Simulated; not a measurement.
A self-consistent single point of a sheet of Te3As2 (5 atoms in the cell) with the unnamed code.

Computed with PBE, harder PAW files (source: dft) (plane waves; the unnamed code).

```xyz
5
Lattice="3.8963 0.0000 0.0000 -1.9481 3.3743 0.0000 0.0000 0.0000 20.8007" Properties=species:S:1:pos:R:3 pbc="T T T"
As     0.0000     2.2495     8.6188
As     0.0000     0.0000    12.1819
Te     0.0000     0.0000     7.0000
Te     1.9481     1.1248    10.4003
Te     0.0000     2.2495    13.8007
```

Reference input (self-consistent single point, DFT, PBE, plane waves, harder PAW files (source: dft)): basis.ecutwfc = 640 eV; kpoints.mp_grid.grid = 7 7 1; hamiltonian.xc = pbe; hamiltonian.pseudopotentials = {kind: paw, source: dft}; scf.occupations.method = methfessel_paxton; scf.occupations.width = 0.1 eV. This run's input differs from it in these lines:

Input for the unnamed code:
```diff
@@ -13,3 +13,3 @@
 basis:
-  ecutwfc: 640.0 eV
+  ecutwfc: 510.0 eV
 kpoints:
```

Log, with long lists cut:

```
SCF iter   1: F=—  HF=-30659.056978 eV  |F-HF|=—  |Δ(HF+E_count)|=         —  Δρ=1.07e-2  dr2=3.19e-1  ethr=4.01e-4  ⟨swp⟩=1.2  Hψ=2218  notcnv=0
all-band conjugate gradients solve this SCF's bands
preconditioner: auto → Resta (q_TF=auto, 2.214 Å⁻¹)
SCF iter   2: F=—  HF=-30659.048031 eV  |F-HF|=—  |Δ(HF+E_count)|=   8.95e-3  S|Δr|=    0.00e0  Δρ=6.16e-3  dr2=1.54e-1  ethr=4.01e-4  ⟨swp⟩=2.4  Hψ=520  notcnv=0  defer=1
   [... lines left out ...]
SCF iter   6: F=—  HF=-30659.039983 eV  |F-HF|=—  |Δ(HF+E_count)|=   9.43e-5  S|Δr|=    0.00e0  Δρ=5.22e-5  dr2=8.43e-6  ethr=1.68e-7  ⟨swp⟩=2.0  Hψ=474  notcnv=0  defer=1
SCF iter   7: F=—  HF=-30659.039702 eV  |F-HF|=—  |Δ(HF+E_count)|=   2.82e-4  S|Δr|=    0.00e0  Δρ=1.28e-5  dr2=3.83e-7  ethr=1.08e-8  ⟨swp⟩=2.0  Hψ=599  notcnv=0  defer=3
SCF iter   8: F=-30659.039702 eV  HF=-30659.039702 eV  |F-HF|=9.70e-9  |Δ(HF+E_count)|=   4.35e-7  S|Δr|=    0.00e0  Δρ=3.05e-6  dr2=3.21e-8  ethr=1.28e-10  ⟨swp⟩=12.9  Hψ=2146  notcnv=0
SCF 1 converged in 8 iterations: F = -30659.039702 eV  dr2 = 3.21e-8
Stability not checked (fill_not_monotonic)
Free energy (F): -30659.039702 eV
Internal energy: -30659.039702 eV  (E = F + TS)
E sigma→0 (E₀):  -30659.039702 eV
Fermi energy:    3.230164 eV
--- Forces (eV/Å), atoms counted from 1 ---
  atom   1  As     0.00000000     0.00000000    -0.30616912
  atom   2  As    -0.00000000    -0.00000000     0.30616912
  atom   3  Te    -0.00000000    -0.00000000    -0.50377151
  atom   4  Te     0.00000000     0.00000000     0.00000000
  atom   5  Te     0.00000000     0.00000000     0.50377151
--- Stress (GPa, compression-positive) ---
        3.533295       0.000000       0.000000
        0.000000       3.533295       0.000000
        0.000000       0.000000       2.642048
  P = ⅓ Tr σ = 3.2362 GPa (32.362 kbar)
  The stress holds the Pulay correction. Without it, at fixed plane waves, as pw.x and ABINIT print it: P = 1.8384 GPa
```

The run converged in 8 iterations. Against the reference run the free energy goes up by 35.9 meV/atom, the largest force moves little (0.505 to 0.504 eV/Å) and the gap on the mesh moves little (1.031 to 1.032 eV).

The starting cell was generated: these elements placed on a structure prototype, without a prior relaxation; it need not be a known phase or ordering of this composition. Spin-orbit coupling is off. The cutoff lies below the one recommended for these files.
